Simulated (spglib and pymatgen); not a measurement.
Total pair distribution g(r) of the ideal crystal, all pairs weighted alike, broadened by a Gaussian of σ = 0.08 Å:

```
r (Å)  g(r)
-----  ----
2.6    0.00
2.7    0.09
2.8    0.68
2.9    1.46
3.0    0.93
3.1    0.16
3.2    0.01
3.3    0.02
3.4    0.45
3.5    2.25
3.6    3.24
3.7    2.43
3.8    1.85
3.9    1.67
4.0    2.18
4.1    3.07
4.2    2.45
4.3    1.18
4.4    0.74
4.5    0.73
4.6    0.51
4.7    0.59
4.8    0.97
4.9    0.62
5.0    0.14
5.1    0.10
5.2    0.30
5.3    0.43
5.4    0.71
5.5    0.86
5.6    0.67
5.7    0.57
5.8    0.81
5.9    1.09
6.0    1.17
```

**Question.** Which structure gives this pair distribution?
A. SnSbPt, P2/m (No. 10), a = 5.3983 Å, b = 3.9470 Å, c = 6.6726 Å, α = γ = 90.00°, β = 91.75°
B. NbSnSb, Fmmm (No. 69), a = 5.7378 Å, b = 9.4926 Å, c = 9.8790 Å, α = β = γ = 90.00°
C. KSbF6, Ia-3 (No. 206), a = b = c = 10.0950 Å, α = β = γ = 90.00°
D. K5SnSb3, P2₁/c (No. 14), a = 9.9608 Å, b = 8.8843 Å, c = 19.0112 Å, α = γ = 90.00°, β = 121.31°

**Answer.** D, K5SnSb3, P2₁/c (No. 14), a = 9.9608 Å, b = 8.8843 Å, c = 19.0112 Å, α = γ = 90.00°, β = 121.31°

Other candidates: KSbF6, DFT-relaxed, Materials Project mp-541908; SnSbPt, DFT-relaxed, Materials Project mp-1218928; NbSnSb, DFT-relaxed, Materials Project mp-1220345.

Structure: Materials Project mp-5367, relaxed with DFT. (spglib and pymatgen; tolerance 0.01 Å.)
